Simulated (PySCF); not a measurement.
Gas-phase reaction: 2 SiH2F → SiHF2 + H + SiH2

Method: PySCF energies plus ideal-gas RRHO corrections (1 bar). † marks an energy on the PBE0/def2-TZVP geometry and frequencies; other levels use their own. MP2 freezes the core. Open shells (unrestricted): SiH2F (multiplicity 2), SiHF2 (multiplicity 2), H (multiplicity 2); the rest are closed-shell singlets. SiH2F, SiHF2: computed as isolated molecules; such fragments, hydroxides, amides, oligomers or adducts are transient or little studied in the gas. MP2 isn't extrapolated to the basis-set limit; its ΔH°(298 K) is 255.0 kJ in def2-SVP and 262.8 kJ in def2-TZVPP. The harmonic model lacks anharmonicity and excited electronic states, which grow with temperature; levels with a mode under 35 cm⁻¹ are left out.

```csv
level,"ΔE electronic, kJ","ΔH°(298 K), kJ","ΔS°(298 K), J/K","ΔG°(1400 K), kJ"
MP2/def2-TZVPP†,283,263,94,119
PBE/def2-SVP,283,263,95,119
r2SCAN/def2-TZVP†,309,288,94,144
ωB97M-V/def2-TZVP†,273,252,94,109
ωB97X-V/def2-TZVP†,289,268,94,124
```
ΔH° is lowest at ωB97M-V/def2-TZVP† and highest at r2SCAN/def2-TZVP†. No reference value is set beside these.
